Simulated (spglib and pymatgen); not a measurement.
# In₂Ag in I4/mcm

```cif
data_Ag4In8
_chemical_formula_sum 'In8 Ag4'
_space_group_name_H-M_alt 'I4/mcm'
_space_group_IT_number 140
_space_group_name_Hall '-I 4 2c'
_cell_length_a 6.94300
_cell_length_b 6.94300
_cell_length_c 5.57480
_cell_angle_alpha 90.000
_cell_angle_beta 90.000
_cell_angle_gamma 90.000
loop_
_atom_site_label
_atom_site_type_symbol
_atom_site_symmetry_multiplicity
_atom_site_Wyckoff_symbol
_atom_site_fract_x
_atom_site_fract_y
_atom_site_fract_z
_atom_site_occupancy
In1 In 8 h 0.15456 0.34544 0.00000 1
Ag1 Ag 4 a 0.00000 0.00000 0.25000 1
```

### Question
Decompose the zone-centre vibrations into irreducible representations and say which are IR or Raman active.

### Answer
Point group 4/mmm, 6 atoms in the primitive cell, 18 modes. Γ = A1g + 2A2g + B1g + B2g + 2Eg + 2A2u + B1u + 3Eu. Acoustic: A2u + Eu. IR active: A2u + 2Eu. Raman active: A1g + B1g + B2g + 2Eg. Silent: 2A2g + B1u. (Labels as in phonopy's character tables, standard setting.)

### Question
Which tensor components does the point group allow?

### Answer
* **Point group**: 4/mmm
* **Centre of inversion**: yes
* **Chiral (Sohncke) group**: no
* **Spontaneous polarisation**: forbidden
* **Dielectric tensor**: 2 independent; non-zero ε11, ε22, ε33
* **Piezoelectric tensor**: all zero
* **Elastic tensor**: 6 independent; non-zero C11, C12, C13, C22, C23, C33, C44, C55, C66

(Cartesian frame: a along x, b in the xy plane; Voigt indices.)

The structure is the DFT-relaxed one (GGA, GGA+U or r2SCAN) of Materials Project entry mp-19974. By spglib and pymatgen, symprec 0.01 Å.
